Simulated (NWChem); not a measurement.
```tsv
	SMILES	formula	geometry optimised at
A	C[CH]CCO	C4H9O, doublet	PBE-D3(BJ)/def2-SVP, spin-unrestricted
B	[BH]Cl	BHCl, doublet	PBE0/def2-SVP, spin-unrestricted
C	C[SiH](C)[O]	C2H7OSi, doublet	PBE-D3(BJ)/def2-SVP, spin-unrestricted
D	O=[C]O	CHO2, doublet	PBE-D3(BJ)/def2-SVP, spin-unrestricted
```

Rank by dipole moment, lowest first, as NWChem gives it at TPSS/def2-SVP. Flexible species stand in one conformer each, which need not be the lowest.

B (0.56 D), A (1.49 D), D (2.08 D), C (2.34 D)
